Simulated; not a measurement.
# Si on Mo(100): change of the work function

Aim: the work function of Mo(100) at several coverages of Si (hollow site), and the dipole that each adsorbate carries.

Main program and level: unnamed code; plane-wave DFT, PBE, built-in PAW.

This is a report of a sequence of runs, with most program output left out.

**1. Starting point**

The cell holds 4 atoms: 4 Mo. Cell: a = 3.150 Å, b = 3.150 Å, c = 22.725 Å, α = 90.0°, β = 90.0°, γ = 90.0°. Vacuum lies along c.

**2. The clean slab**

The bare slab comes first, as the zero from which every change is counted. The two lowest layers are held at bulk places and the upper ones relax. The dipole correction removes the false field that a one-sided slab makes across the periodic vacuum, so each face gets a flat vacuum level of its own.

input.yaml reads:

```yaml
crystal:
  lattice:
    - [3.15, 0.0, 0.0]
    - [0.0, 3.15, 0.0]
    - [0.0, 0.0, 22.725]
  atoms:
    - { symbol: Mo, position: [0.5, 0.5, 0.396039604] }
    - { symbol: Mo, position: [0.0, 0.0, 0.4653465347] }
    - { symbol: Mo, position: [0.5, 0.5, 0.5346534653] }
    - { symbol: Mo, position: [0.0, 0.0, 0.603960396] }
kpoints:
  mp_grid: { grid: [12, 12, 1] }
hamiltonian:
  xc: pbe
scf:
  occupations: { method: fermi_dirac, width: 0.1 }
  convergence: { dr2_threshold: 1.0e-08 }
efield:
  axis: 3
  dipole_correction: true
  ramp_position: 0.97
  ramp_width: 0.06
relax:
  f_tol: 0.02
  max_steps: 60
  constraints: [{ sites: [0, 1] }]
output:
  write_potential: true
  write_density: true
  volumetric_format: npy
```

Launch:

```sh
dft run input.yaml --threads 4 --pin off --max-ram 16384MiB --backend cpu --events-out ev --progress --plain --runs-dir out
```

It took 21 s on 4 threads of Arm Neoverse V1, shared host; peak memory 0.56 GiB.

The steps of the relaxation:

```
step  energy less that of the first step (eV)  largest force component (eV/Å)
   1                                   0.0000                          1.5631
   2                                  -0.0998                          1.2124
   3                                  -0.1634                          0.0307
   4                                  -0.1635                          0.0155
```

Forces are held to the 8 operations that the run works with; a distortion that breaks them can't arise in this run.

The atoms that moved most (Å):

```
atom     dx     dy      dz  length
 Mo4  0.000  0.000  -0.126   0.126
 Mo3  0.000  0.000   0.067   0.067
```

Numbers from this step:

| Property | Result |
| --- | --- |
| energy at zero smearing | -19819.9138 eV |
| work function, upper face | 3.830 eV |
| work function, lower face | 3.861 eV |
| dipole along the normal | 0.001665 e·Å |
| step between the vacuum levels | -0.03036 eV |

Running mean over 1.575 Å of the planar mean; the ramp of the sawtooth is left out. The electron's electrostatic potential energy less the Fermi level by z:

```
z (Å)  electron's electrostatic potential energy less the Fermi level (eV)
  3.0                                                                 3.86
  3.5                                                                 3.86
  4.0                                                                 3.86
  4.5                                                                 3.86
  5.0                                                                 3.85
  5.5                                                                 3.83
  6.0                                                                 3.78
  6.5                                                                 3.62
  7.0                                                                 3.14
  7.5                                                                 1.63
  8.0                                                                -2.54
  8.5                                                                -8.12
  9.0                                                                -11.4
  9.5                                                                -12.1
 10.0                                                                -12.3
 10.5                                                                -12.3
 11.0                                                                -12.1
 11.5                                                                -12.0
 12.0                                                                -12.7
 12.5                                                                -14.0
 13.0                                                                -14.4
 13.5                                                                -12.9
 14.0                                                                -9.24
 14.5                                                                -3.63
 15.0                                                                 1.07
 15.5                                                                 2.98
 16.0                                                                 3.54
 16.5                                                                 3.73
 17.0                                                                 3.80
 17.5                                                                 3.82
 18.0                                                                 3.83
 18.5                                                                 3.83
 19.0                                                                 3.83
 19.5                                                                 3.83
```

The relaxation took 4 steps and lowered the energy by 0.16 eV; the largest force on the free atoms ends at 0.015 eV/Å.

The work function of the upper face is 3.83 eV.

**3. The covered slab, k-mesh 4×4×1, coverage 0.111 ML**

System of this step: Si/Mo(100). The cell holds 37 atoms: 36 Mo and 1 Si. Its edges and angles: a = 9.450 Å, b = 9.450 Å, c = 24.176 Å, α = 90.0°, β = 90.0°, γ = 90.0°. Vacuum lies along c.

The clean slab as it ended is repeated in the plane and the adsorbate is set on one face; the cell's size fixes the coverage, and the k-mesh shrinks with it to keep the sampling density about even. Adsorbate and upper layers relax, since the dipole depends on the height.

input.yaml reads:

```yaml
crystal:
  lattice:
    - [9.45, 0.0, 0.0]
    - [0.0, 9.45, 0.0]
    - [0.0, 0.0, 24.1764674909]
  atoms:
    - { symbol: Mo, position: [0.1666666667, 0.1666666667, 0.3722628214] }
    - { symbol: Mo, position: [0.0, 0.0, 0.4374088152] }
    - { symbol: Mo, position: [0.1666666667, 0.1666666667, 0.5053249339] }
    - { symbol: Mo, position: [0.0, 0.0, 0.5624823511] }
    - { symbol: Mo, position: [0.1666666667, 0.5, 0.3722628214] }
    - { symbol: Mo, position: [0.0, 0.3333333333, 0.4374088152] }
    - { symbol: Mo, position: [0.1666666667, 0.5, 0.5053249339] }
    - { symbol: Mo, position: [0.0, 0.3333333333, 0.5624823511] }
[... 25 atom lines left out ...]
    - { symbol: Mo, position: [0.6666666667, 0.6666666667, 0.4374088152] }
    - { symbol: Mo, position: [0.8333333333, 0.8333333333, 0.5053249339] }
    - { symbol: Mo, position: [0.6666666667, 0.6666666667, 0.5624823511] }
    - { symbol: Si, position: [0.1666666667, 0.1666666667, 0.6277371786] }
kpoints:
  mp_grid: { grid: [4, 4, 1] }
hamiltonian:
  xc: pbe
scf:
  occupations: { method: fermi_dirac, width: 0.1 }
  convergence: { dr2_threshold: 1.0e-08 }
efield:
  axis: 3
  dipole_correction: true
  ramp_position: 0.97
  ramp_width: 0.06
relax:
  f_tol: 0.02
  max_steps: 60
  constraints:
    - { sites: [0, 1, 4, 5, 8, 9, 12, 13, 16, 17, 20, 21, 24, 25, 28, 29, 32, 33] }
output:
  write_potential: true
  write_density: true
  volumetric_format: npy
```

Wall time 17 min (4 threads); peak memory 10 GiB.

The steps of the relaxation:

```
step  energy less that of the first step (eV)  largest force component (eV/Å)
   1                                   0.0000                          2.3559
   2                                  -0.5038                          0.8515
   3                                  -0.5459                          0.2950
   4                                  -0.5607                          0.0552
   5                                  -0.5617                          0.0323
   6                                  -0.5625                          0.0192
```

Forces are held to the 8 operations that the run works with; a distortion that breaks them can't arise in this run.

The atoms that moved most (Å):

```
atom      dx      dy      dz  length
Si37   0.000   0.000  -0.330   0.330
Mo20  -0.004  -0.004   0.051   0.052
Mo16  -0.004   0.004   0.051   0.052
 Mo8   0.004  -0.004   0.051   0.052
 Mo4   0.004   0.004   0.051   0.052
 Mo3   0.000   0.000  -0.046   0.046
Mo28   0.000  -0.026  -0.008   0.027
Mo12  -0.026   0.000  -0.008   0.027
```

The relaxed structure:

```
Mo Si
1.0
     9.45000    0.00000    0.00000
     0.00000    9.45000    0.00000
     0.00000    0.00000   24.17647
Mo Si
36 1
Direct
  0.16667 0.16667 0.37226
  0.00000 0.00000 0.43741
  0.16667 0.16667 0.50341
  0.00037 0.00037 0.56461
  0.16667 0.50000 0.37226
  0.00000 0.33333 0.43741
  0.16667 0.50000 0.50524
  0.00037 0.33296 0.56461
  0.16667 0.83333 0.37226
  0.00000 0.66667 0.43741
  0.16667 0.83333 0.50524
  0.99726 0.66667 0.56216
  0.50000 0.16667 0.37226
  0.33333 0.00000 0.43741
  0.50000 0.16667 0.50524
  0.33296 0.00037 0.56461
  0.50000 0.50000 0.37226
  0.33333 0.33333 0.43741
  0.50095 0.50095 0.50473
  0.33296 0.33296 0.56461
  0.50000 0.83333 0.37226
  0.33333 0.66667 0.43741
  0.50095 0.83239 0.50473
  0.33608 0.66667 0.56216
  0.83333 0.16667 0.37226
  0.66667 0.00000 0.43741
  0.83333 0.16667 0.50524
  0.66667 0.99726 0.56216
  0.83333 0.50000 0.37226
  0.66667 0.33333 0.43741
  0.83239 0.50095 0.50473
  0.66667 0.33608 0.56216
  0.83333 0.83333 0.37226
  0.66667 0.66667 0.43741
  0.83239 0.83239 0.50473
  0.66667 0.66667 0.56163
  0.16667 0.16667 0.61407
```

This step gave:

```
energy at zero smearing        : -179017.2326 eV
work function, upper face      : 4.076 eV
work function, lower face      : 3.867 eV
dipole along the normal        : -0.1032 e·Å
step between the vacuum levels : 0.2090 eV
```

Running mean over 1.575 Å of the planar mean; the ramp of the sawtooth is left out. Electron's electrostatic potential energy less the Fermi level against z:

```
z (Å)  electron's electrostatic potential energy less the Fermi level (eV)
    3                                                                 3.87
    4                                                                 3.87
    5                                                                 3.86
    6                                                                 3.78
    7                                                                 3.15
    8                                                                -2.54
    9                                                                -11.4
   10                                                                -12.3
   11                                                                -12.2
   12                                                                -12.7
   13                                                                -14.2
   14                                                                -9.82
   15                                                                0.109
   16                                                                 3.44
   17                                                                 4.02
   18                                                                 4.07
   19                                                                 4.08
   20                                                                 4.08
   21                                                                 4.08
```

The relaxation took 6 steps and lowered the energy by 0.56 eV; the largest force on the free atoms ends at 0.019 eV/Å.

The covered face has 4.08 eV, +0.25 eV against the clean one; the bare back face has moved by +0.01 eV, a measure of how thin the slab is.

(Part 1 of 2 ends here.)

[Logs are printed without paths, hosts, clocks, repeated set-up lines and the standing remarks that a program may print on its own settings, such as how far it seeks lower states.]

[Hosts, paths, dates, database ids (printed as entryN), source tags and the programs' standing remarks are cut or masked in the printed files.]

[Maps of the electrostatic potential energy from the program leave out the sawtooth potential of an applied field or a dipole correction, so their vacuum need not be flat; planar profiles and work functions include it.]
